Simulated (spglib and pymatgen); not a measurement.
AgAs3H2O9: triclinic, a = 7.3379 Å, b = 7.8012 Å, c = 8.0532 Å, α = 111.11°, β = 106.55°, γ = 105.99°.

### Question
Give the spacings of the planes (2 1 -1) and (-1 2 -1) and the angle between them.

### Answer
d(2 1 -1) = 2.857 Å, d(-1 2 -1) = 3.644 Å, angle between normals 85.9°; both lie in the zone [135].

### Question
Give the spacings of the planes (0 2 -1) and (-2 3 -1) and the angle between them.

### Answer
d(0 2 -1) = 3.749 Å, d(-2 3 -1) = 2.343 Å, angle between normals 40.9°; both lie in the zone [124].

### Question
Compute d for (-1 3 3) and (-2 2 1) and their interplanar angle.

### Answer
d(-1 3 3) = 1.416 Å, d(-2 2 1) = 2.726 Å, angle between normals 40.1°; both lie in the zone [-3 -5 4].

Coordinates from mp-985701 of the Materials Project (computed, not measured). Analysis: spglib and pymatgen, 0.01 Å.
